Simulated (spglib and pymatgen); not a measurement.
**ErZnRh in Pnma**

Space group Pnma (No. 62); a = 6.861 Å, b = 3.954 Å, c = 8.037 Å, α = β = γ = 90.00°

| atom | site | symmetry | x | y | z |
|---|---|---|---|---|---|
| Er | 4c | .m. | 0.0416 | 0.2500 | 0.8167 |
| Zn | 4c | .m. | 0.1345 | 0.2500 | 0.4369 |
| Rh | 4c | .m. | 0.2525 | 0.2500 | 0.1244 |

Describe the stacking of atomic layers parallel to (110) and the surface mesh of an ideal cut.

Surface mesh 7.919 Å × 8.037 Å, angle 90.0°, area 63.64 Å². The stacking repeats (up to a lateral shift) every 3.426 Å. Layers (atoms within 0.1 Å grouped), per mesh:

| layer | height (Å) | atoms | gap to next (Å) |
|---|---|---|---|
| 1 | 0.01 | Rh2 | 0.40 |
| 2 | 0.40 | Zn | 0.32 |
| 3 | 0.72 | Er | 0.29 |
| 4 | 1.01 | Er | 0.32 |
| 5 | 1.33 | Zn | 0.40 |
| 6 | 1.72 | Rh2 | 0.40 |
| 7 | 2.12 | Zn | 0.32 |
| 8 | 2.44 | Er | 0.29 |
| 9 | 2.72 | Er | 0.32 |
| 10 | 3.04 | Zn | 0.40 |

Coordinates from mp-1212903 of the Materials Project (computed, not measured). Analysis: spglib and pymatgen, 0.01 Å.
